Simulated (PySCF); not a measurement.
Gas-phase reaction: C3H3 (propargyl) + 3 C3H7 (n-propyl) → 3 C4H8 (isobutene)

Energies from PySCF, thermal terms from the rigid-rotor harmonic-oscillator model, ideal gas at 1 bar. Table values come from the NASA 1993 polynomials. † marks an energy on the PBE0/def2-TZVP geometry and frequencies. Open shells (unrestricted): C3H3 (propargyl) (multiplicity 2), C3H7 (n-propyl) (multiplicity 2); the rest are closed-shell singlets. The table's entry may be an old estimate for C3H3 (propargyl), C3H7 (n-propyl) (not checked at source).

ωB97M-V/def2-TZVP† gives ΔH°(298 K) = -699.7 kJ.

Q: What does LDA/def2-TZVP† give, and where does the table lie?

A: LDA/def2-TZVP†: -783.1 kJ. Table: -698.8 kJ.
